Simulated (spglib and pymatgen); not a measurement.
```cif
data_Co4Ge4Sr2
_chemical_formula_sum 'Sr2 Co4 Ge4'
_space_group_name_H-M_alt 'I4/mmm'
_space_group_IT_number 139
_space_group_name_Hall '-I 4 2'
_cell_length_a 3.98948
_cell_length_b 3.98948
_cell_length_c 10.96642
_cell_angle_alpha 90.000
_cell_angle_beta 90.000
_cell_angle_gamma 90.000
loop_
_atom_site_label
_atom_site_type_symbol
_atom_site_symmetry_multiplicity
_atom_site_Wyckoff_symbol
_atom_site_fract_x
_atom_site_fract_y
_atom_site_fract_z
_atom_site_occupancy
Sr1 Sr 2 a 0.00000 0.00000 0.00000 1
Co1 Co 4 d 0.00000 0.50000 0.25000 1
Ge1 Ge 4 e 0.00000 0.00000 0.35684 1
```

Question: What layers does a cut along (101) meet, and what is the surface unit cell?

Answer: Surface mesh 3.989 Å × 6.166 Å, angle 108.9°, area 23.28 Å². The stacking repeats (up to a lateral shift) every 3.749 Å. Layers (atoms within 0.1 Å grouped), per mesh:

| layer | height (Å) | atoms | gap to next (Å) |
|---|---|---|---|
| 1 | 0.00 | Ge | 0.40 |
| 2 | 0.40 | Co | 0.94 |
| 3 | 1.34 | Sr | 0.94 |
| 4 | 2.28 | Co | 0.40 |
| 5 | 2.68 | Ge | 1.07 |

Structure: Materials Project mp-7361, relaxed with DFT. Worked out with spglib and pymatgen to 0.01 Å.
